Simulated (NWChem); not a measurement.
CH5NOSi2; SMILES N#CO[SiH2][SiH3]

```xyz
10

N      1.1508    -2.5789    -0.2202
C      0.2500    -1.9000     0.0784
O     -0.7527    -1.1711     0.4380
Si    -1.0539     0.4123    -0.1967
Si     0.8102     1.8241     0.0700
H     -1.4449     0.2502    -1.6211
H     -2.2271     0.8416     0.5984
H      1.2120     1.8734     1.4995
H      1.9484     1.3637    -0.7640
H      0.3882     3.1821    -0.3713
```
Atoms are numbered in this order, from 1.

Computed with NWChem. Medium grid unless said otherwise, to which SCAN and Minnesota functionals are sensitive. The geometry was optimised at B3LYP/6-31G* (spherical d). Hybrids' shares of exact exchange are those that their runs print; pure functionals count as 0. The functionals differ in more than this share.

```csv
row,share of exact exchange,orbital gap (eV)
PBE/def2-TZVP,0.00,4.91
BLYP/def2-TZVP,0.00,4.96
TPSSh/def2-TZVP,0.10,6.06
B3LYP/def2-TZVP,0.20,6.72
M06-2X/def2-TZVP,0.54,withheld
```

**Question.** Fit a straight line of the last column on the one before it, predict the withheld value, and compare with the run.

**Answer.** 
1. Means of the 4 shown rows: x = 0.075, y = 5.662. Slope Σ(x − x̄)(y − ȳ)/Σ(x − x̄)² = 0.2512/0.02750 = 9.136; intercept 4.977.
2. The shown rows scatter about the line by 0.101 (root mean square); the largest residual is +0.17, at TPSSh/def2-TZVP.
3. At x = 0.54 (M06-2X/def2-TZVP; beyond the shown range) the line gives 9.91.
4. The run gives 9.23, -0.68 from the line, 6.8 times the scatter.
